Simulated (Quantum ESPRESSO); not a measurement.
Ba₂LuSbO₆, space group I4/mmm (No. 139):

```xyz
10
Lattice="0.0000 4.1714 4.2978 4.1714 0.0000 4.2978 4.1714 4.1714 0.0000" Properties=species:S:1:pos:R:3 pbc="T T T"
Ba     6.2571     6.2571     6.4467
Ba     2.0857     2.0857     2.1489
Lu     4.1714     4.1714     4.2978
Sb     0.0000     0.0000     0.0000
O      4.1714     4.1714     6.5618
O      4.1714     4.1714     2.0337
O      6.3625     4.1714     4.2978
O      1.9802     4.1714     4.2978
O      4.1714     6.3625     4.2978
O      4.1714     1.9802     4.2978
```
The cell was made here from a computed Materials Project entry: strained by +2 % along the cube axis and by -1 % across it, atoms relaxed (PBE without dispersion, pw.x of a modified build of Quantum ESPRESSO, symmetry kept). The parent is Ba2LuSbO6 in Fm-3m; whether this form has been observed was not checked. Stability against distortions was not tested. The run has no spin polarisation.

```tsv
site	Wyckoff letter	site symmetry
Ba	d	-4m2
Lu	b	4/mmm
Sb	a	4/mmm
O1	e	4mm
O2	h	m2m
```

Cores are frozen. Against all-electron runs on small test molecules, this scheme's |Vzz| missed by −2 to +6 % on O. Ba, Lu, Sb had no test against all-electron runs. Spin–orbit coupling is left out, a limit on Ba, Lu, Sb.

Q: Where does symmetry force the field gradient to vanish or to be axial, and what does a PBE PAW density (pw.x of Quantum ESPRESSO, JTH datasets) with the all-electron reconstruction of Petrilli and co-workers give?

A: 
```
site                                by symmetry  Vzz (a.u.)   η_Q
----  -----------------------------------------  ----------  ----
Ba    axial, η = 0 (an axis of order 3 or more)       0.076  0.00
Lu    axial, η = 0 (an axis of order 3 or more)       1.085  0.00
Sb    axial, η = 0 (an axis of order 3 or more)       0.517  0.00
O1    axial, η = 0 (an axis of order 3 or more)       0.773  0.00
O2                                    η is free       0.755  0.09
```
